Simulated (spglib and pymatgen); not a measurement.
```
CELL_PARAMETERS angstrom
      5.14559     0.00000     0.00000
      0.00000     3.16708     0.00000
     -0.00371     0.00000     5.48365
ATOMIC_POSITIONS crystal
  Al 0.00050 0.50000 0.66730
  Ga 0.49910 0.50000 0.33520
  Ga 0.49910 0.00000 0.83130
  Ga 0.99990 0.00000 0.16620
  N  0.11920 0.50000 0.34130
  N  0.11680 0.00000 0.82530
  N  0.62020 0.00000 0.16610
  N  0.63260 0.50000 0.66730
```

Question: Find the space group, the conventional cell and the occupied Wyckoff positions.

Answer: Monoclinic, point group m, Pearson symbol mP8; the primitive cell holds 8 atoms. Sites, in one of the equivalent choices of origin:

Space group Pm (No. 6); a = 5.146 Å, b = 3.167 Å, c = 5.484 Å, α = γ = 90.00°, β = 90.04°

```json
[
 {"atom": "Al", "site": "1b", "symmetry": "m", "x": "0.0005", "y": "0.5000", "z": "0.6673"},
 {"atom": "Ga", "site": "1b", "symmetry": "m", "x": "0.4991", "y": "0.5000", "z": "0.3352"},
 {"atom": "Ga", "site": "1a", "symmetry": "m", "x": "0.4991", "y": "0.0000", "z": "0.8313"},
 {"atom": "Ga", "site": "1a", "symmetry": "m", "x": "0.9999", "y": "0.0000", "z": "0.1662"},
 {"atom": "N", "site": "1b", "symmetry": "m", "x": "0.1192", "y": "0.5000", "z": "0.3413"},
 {"atom": "N", "site": "1a", "symmetry": "m", "x": "0.1168", "y": "0.0000", "z": "0.8253"},
 {"atom": "N", "site": "1a", "symmetry": "m", "x": "0.6202", "y": "0.0000", "z": "0.1661"},
 {"atom": "N", "site": "1b", "symmetry": "m", "x": "0.6326", "y": "0.5000", "z": "0.6673"}
]
```

Structure: Materials Project mp-1228943, relaxed with DFT. (spglib and pymatgen; tolerance 0.01 Å.)
